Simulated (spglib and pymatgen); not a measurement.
Simulated powder pattern, Cu Kα1, λ = 1.54056 Å (kinematic, ideal powder, no thermal factors, no anomalous dispersion; the 14 strongest lines at most, above 1 %, up to 2θ = 90°):

```csv
2θ (°),I/Imax (%)
18.24,100
35.38,41
37.00,7.9
42.97,27
42.98,54
47.04,8.8
56.80,4.7
56.81,9.4
62.37,14
62.39,7.1
62.44,22
65.64,9.3
65.65,4.7
78.79,6.6
```

To which candidate does the pattern belong?
(A) LiCrP2O7, C2 (No. 5), a = 6.5412 Å, b = 8.1413 Å, c = 4.5038 Å, α = γ = 90.00°, β = 103.51°
(B) LiFe(SiO3)2, C222 (No. 21), a = 5.3720 Å, b = 9.3256 Å, c = 5.6402 Å, α = β = γ = 90.00°
(C) Li2VCrO4, C2/m (No. 12), a = 9.9188 Å, b = 2.9677 Å, c = 5.1439 Å, α = γ = 90.00°, β = 99.33°
(D) Li3Cr2FeO6, C2/m (No. 12), a = 12.9679 Å, b = 2.9722 Å, c = 5.9491 Å, α = γ = 90.00°, β = 103.35°

D, Li3Cr2FeO6, C2/m (No. 12), a = 12.9679 Å, b = 2.9722 Å, c = 5.9491 Å, α = γ = 90.00°, β = 103.35°

Other candidates: Li2VCrO4, DFT-relaxed, Materials Project mp-755540; LiCrP2O7, DFT-relaxed, Materials Project mp-27035; LiFe(SiO3)2, DFT-relaxed, Materials Project mp-752617.

Coordinates from mp-755051 of the Materials Project (computed, not measured). (spglib and pymatgen; tolerance 0.01 Å.)
